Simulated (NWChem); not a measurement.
A series in which one site is exchanged, each optimised at PBE0/def2-SVP with NWChem, gas phase unless a solvent is named. All stand in one matching conformer (torsions within 35°), which need not be the lowest. For some, no frequency run checked for a minimum. def2 effective core potentials on In; no spin-orbit coupling.

A: C[O][GaH][OH] (CH$_{5}$GaO$_{2}$; site = Ga)
B: C[O][InH][OH] (CH$_{5}$InO$_{2}$; site = In)
C: COBO (CH$_{5}$BO$_{2}$; site = B)

| quantity | A | B | C |
|---|---|---|---|
| dipole (D), PBE0/def2-SVP | 1.73 | 2.47 | [?] |
| orbital gap (eV), PBE0/def2-SVP | 7.22 | 6.16 | [?] |
| vertical ionisation energy, ΔSCF, CAM-B3LYP/def2-SVP (eV) | 10.04 | 9.45 | [?] |
| static polarisability, CAM-B3LYP/def2-SVPD (bohr³) | 48.7 | 56.7 | [?] |
| lowest singlet excitation, CAM-B3LYP/def2-SVPD, TDA (eV) | 6.45 | 5.21 | [?] |

Q: Some entries are withheld; supply them.

A: 
- dipole (D), PBE0/def2-SVP, C: 1.37
- orbital gap (eV), PBE0/def2-SVP, C: 9.77
- vertical ionisation energy, ΔSCF, CAM-B3LYP/def2-SVP (eV), C: 11.00
- static polarisability, CAM-B3LYP/def2-SVPD (bohr³), C: 36.7
- lowest singlet excitation, CAM-B3LYP/def2-SVPD, TDA (eV), C: 7.99
